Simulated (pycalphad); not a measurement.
Source of the numbers: pycalphad with the COST 507 light-alloy database (1999); pressure 1 atm. The data set is of 1999 and partly superseded. Amounts are mole fractions of atoms. Kinetics are ignored, which matters at the lower temperatures.

Problem. Give the equilibrium state of Mg-5.27Al (at.%) at 350 K.

Solution. HCP_A3, fraction 0.887, with 0.69 Al at.%; ALMG_GAMMA, fraction 0.113, with 41.4 Al at.%.

Problem. Give the equilibrium state of Mg-5.27Al (at.%) at 875 K.

Solution. 
```
T = 875.00 K, P = 101325 Pa, N = 1 mol of atoms
G = -39338 J/mol, H = 19970 J/mol, S = 67.78 J/(mol K)  (SER reference)
chemical potentials (J/mol): Mg -38500, Al -54405
phase             fraction      x(Mg)      x(Al)
HCP_A3              0.5250     0.9759     0.0241
LIQUID              0.4750     0.9157     0.0843
```

Database names, with the compositions (at.%) that they take in these runs: ALMG_GAMMA: Mg 59 Al 41. HCP_A3 is hcp.
